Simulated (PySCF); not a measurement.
Gas-phase reaction: In2O + InF3 = 3 InF + O

Energies from PySCF (xtb for GFN2), thermal terms from the rigid-rotor harmonic-oscillator model, ideal gas at 1 bar. † marks an energy on the PBE0/def2-TZVP geometry and frequencies; other levels use their own. MP2 and CCSD(T) freeze the core. Open shells (unrestricted): O (multiplicity 3, electronic degeneracy 9); the rest are closed-shell singlets. GFN2 has no spin-polarisation term. Spin-orbit splitting is ignored; it lowers the true energy and changes the entropy of O. In: scalar-relativistic def2 core potential, no spin-orbit coupling. MP2 isn't extrapolated to the basis-set limit; its ΔH°(298 K) is 423.8 kJ in def2-SVP and 412.0 kJ in def2-TZVPP. CCSD(T) isn't extrapolated to the basis-set limit; its ΔH°(298 K) is 355.7 kJ in def2-SVP and 367.1 kJ in def2-TZVPP. The harmonic model lacks anharmonicity and excited electronic states, which grow with temperature; levels with a mode under 35 cm⁻¹ are left out. Soft modes under 120 cm⁻¹ make the harmonic entropy rough for In2O. Warning, large T1 diagnostic: In2O (CCSD(T)/def2-TZVPP†).

ΔH° and ΔS° at 298 K: CCSD(T)/def2-TZVPP† 367 kJ, 256 J/K; GFN2-xTB 443 kJ, 248 J/K; HF/def2-TZVP† 140 kJ, 256 J/K; MP2/def2-SVP† 424 kJ, 256 J/K; PBE/def2-TZVP† 381 kJ, 256 J/K; r2SCAN/def2-TZVP† 381 kJ, 256 J/K.

Task: With the heat capacities included, give log10 K (1 bar) at 1200, 1600, 1800, 2000, 2500 K from CCSD(T)/def2-TZVPP†, GFN2-xTB, HF/def2-TZVP†, MP2/def2-SVP†, PBE/def2-TZVP†, r2SCAN/def2-TZVP†.

Result: 
| T (K) | CCSD(T)/def2-TZVPP† | GFN2-xTB | HF/def2-TZVP† | MP2/def2-SVP† | PBE/def2-TZVP† | r2SCAN/def2-TZVP† |
|---|---|---|---|---|---|---|
| 1200 | -2.9 | -6.7 | 7.0 | -5.3 | -3.5 | -3.5 |
| 1600 | 1.0 | -2.0 | 8.4 | -0.8 | 0.6 | 0.5 |
| 1800 | 2.3 | -0.4 | 8.9 | 0.6 | 1.9 | 1.9 |
| 2000 | 3.3 | 0.8 | 9.2 | 1.8 | 2.9 | 2.9 |
| 2500 | 5.1 | 3.0 | 9.9 | 3.9 | 4.8 | 4.8 |
